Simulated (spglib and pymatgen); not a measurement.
This cell was written in a non-standard basis with a shifted origin.

```xyz
14
Lattice="-11.5203 5.9125 -4.1932 -7.6934 -2.4492 0.1310 11.4683 -1.7882 5.6134" Properties=species:S:1:pos:R:3 pbc="T T T"
Tb    -9.3215     3.0256    -2.5830
Tb    -2.6176     1.9803     0.6984
Tb    -5.9695     2.5029    -0.9423
Zn    -8.7016     2.0274     0.3385
Zn   -16.9560     3.3145    -3.7018
Zn    -0.2094    -0.4533     1.1543
Zn     0.5374    -1.2590     3.5213
Zn   -14.9183     2.7560    -2.0052
Zn   -12.4140     2.9387    -2.4438
Zn    -4.7141    -0.1993     0.2516
Zn   -11.3402     2.1981    -0.2538
Zn    -2.6765    -0.7578     1.9482
Zn    -7.2185    -0.3820     0.6902
Zn     3.1761    -1.4296     4.1136
```

Question: Find the space group, the conventional cell and the occupied Wyckoff positions.

Answer: Orthorhombic, point group mmm, Pearson symbol oI28; the primitive cell holds 14 atoms. Sites, in one of the equivalent choices of origin:

Space group Immm (No. 71); a = 4.3623 Å, b = 8.6924 Å, c = 12.8930 Å, α = 90.00°, β = 90.00°, γ = 90.00°

```json
[
 {"atom": "Tb", "site": "2a", "symmetry": "mmm", "x": "0.0000", "y": "0.0000", "z": "0.0000"},
 {"atom": "Tb", "site": "4i", "symmetry": "mm2", "x": "0.0000", "y": "0.0000", "z": "0.2923"},
 {"atom": "Zn", "site": "2d", "symmetry": "mmm", "x": "0.0000", "y": "0.5000", "z": "0.0000"},
 {"atom": "Zn", "site": "4h", "symmetry": "m2m", "x": "0.0000", "y": "0.1789", "z": "0.5000"},
 {"atom": "Zn", "site": "8l", "symmetry": "m..", "x": "0.0000", "y": "0.3590", "z": "0.3440"},
 {"atom": "Zn", "site": "8l", "symmetry": "m..", "x": "0.0000", "y": "0.2834", "z": "0.1401"}
]
```

The structure is the DFT-relaxed one (GGA, GGA+U or r2SCAN) of Materials Project entry mp-1104325. Analysis: spglib and pymatgen, 0.01 Å.
